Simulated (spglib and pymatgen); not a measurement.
Total pair distribution g(r) of the ideal crystal, all pairs weighted alike, broadened by a Gaussian of σ = 0.08 Å:

```
r (Å) | g(r)
      2.7 |  0.00
      2.8 | # 0.09
      2.9 | ###### 0.90
      3.0 | ############### 2.33
      3.1 | ##################### 3.39
      3.2 | ############################## 4.80
      3.3 | ############### 2.37
      3.4 | ######## 1.33
      3.5 | ############ 2.00
      3.6 | ################ 2.61
      3.7 | ############### 2.39
      3.8 | ##### 0.76
      3.9 |  0.07
      4.0 |  0.04
      4.1 | # 0.19
      4.2 | # 0.23
      4.3 | # 0.22
      4.4 | ### 0.45
      4.5 | ### 0.52
      4.6 | # 0.22
      4.7 |  0.02
      4.8 |  0.01
      4.9 | # 0.15
      5.0 | ###### 0.98
      5.1 | ############ 1.92
      5.2 | ############## 2.20
      5.3 | ############# 2.08
      5.4 | ###### 1.03
      5.5 | # 0.24
      5.6 | #### 0.68
      5.7 | ###### 1.01
      5.8 | ### 0.53
      5.9 | ####### 1.19
      6.0 | ################## 2.95
```

Pick the candidate that matches the pair distribution.
A) Mg4Sb2O9, P-1 (No. 2), a = 5.1788 Å, b = 5.5632 Å, c = 11.7070 Å, α = 98.16°, β = 102.74°, γ = 90.74°
B) La6Mg23Sb, Fm-3m (No. 225), a = b = c = 14.6947 Å, α = β = γ = 90.00°
C) La5Sb3Br, P6₃/mcm (No. 193), a = b = 9.6699 Å, c = 6.8194 Å, α = β = 90.00°, γ = 120.00°

B, La6Mg23Sb, Fm-3m (No. 225), a = b = c = 14.6947 Å, α = β = γ = 90.00°

Other candidates: La5Sb3Br, DFT-relaxed, Materials Project mp-29684; Mg4Sb2O9, DFT-relaxed, Materials Project mp-676305.

Coordinates from mp-1192585 of the Materials Project (computed, not measured). Analysis: spglib and pymatgen, 0.01 Å.
